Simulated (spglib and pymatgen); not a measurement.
# TlB₃O₅ in C2/c

Space group C2/c (No. 15); a = 9.9634 Å, b = 8.8534 Å, c = 9.1216 Å, α = γ = 90.00°, β = 103.50°

| atom | site | symmetry | x | y | z |
|---|---|---|---|---|---|
| Tl | 8f | 1 | 0.0818 | 0.3499 | 0.4403 |
| B | 8f | 1 | 0.2005 | 0.0099 | 0.2347 |
| B | 8f | 1 | 0.3212 | 0.2513 | 0.1804 |
| B | 8f | 1 | 0.4265 | 0.4617 | 0.0664 |
| O | 8f | 1 | 0.0791 | 0.0119 | 0.0987 |
| O | 8f | 1 | 0.1566 | 0.0598 | 0.3681 |
| O | 8f | 1 | 0.2502 | 0.3522 | 0.2476 |
| O | 8f | 1 | 0.3092 | 0.0992 | 0.1969 |
| O | 8f | 1 | 0.4104 | 0.3041 | 0.0973 |

**Question.** How many optical modes are there at Γ, of which symmetry, and which show in IR and Raman spectra?

**Answer.** Point group 2/m, 36 atoms in the primitive cell, 108 modes. Γ = 27Ag + 27Bg + 27Au + 27Bu. Acoustic: Au + 2Bu. IR active: 26Au + 25Bu. Raman active: 27Ag + 27Bg. Silent: none. (Labels as in phonopy's character tables, standard setting.)

Structure: Materials Project mp-1194874, relaxed with DFT. By spglib and pymatgen, symprec 0.01 Å.
